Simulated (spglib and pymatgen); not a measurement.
Space group Pnnm (No. 58); a = 5.322 Å, b = 6.391 Å, c = 3.936 Å, α = β = γ = 90.00°

```json
[
 {"atom": "Co", "site": "2a", "symmetry": "..2/m", "x": "0.0000", "y": "0.0000", "z": "0.0000"},
 {"atom": "Te", "site": "4g", "symmetry": "..m", "x": "0.2198", "y": "0.3655", "z": "0.0000"}
]
```

Describe the stacking of atomic layers parallel to (010) and the surface mesh of an ideal cut.

Surface mesh 3.936 Å × 5.322 Å, angle 90.0°, area 20.95 Å². The stacking repeats (up to a lateral shift) every 6.391 Å. Layers (atoms within 0.1 Å grouped), per mesh:

```
layer  height (Å)  atoms  gap to next (Å)
-----  ----------  -----  ---------------
1            0.00     Te             0.86
2            0.86     Co             0.86
3            1.72     Te             1.48
4            3.20     Te             0.86
5            4.05     Co             0.86
6            4.91     Te             1.48
```

Structure: Materials Project mp-9945, relaxed with DFT. Worked out with spglib and pymatgen to 0.01 Å.
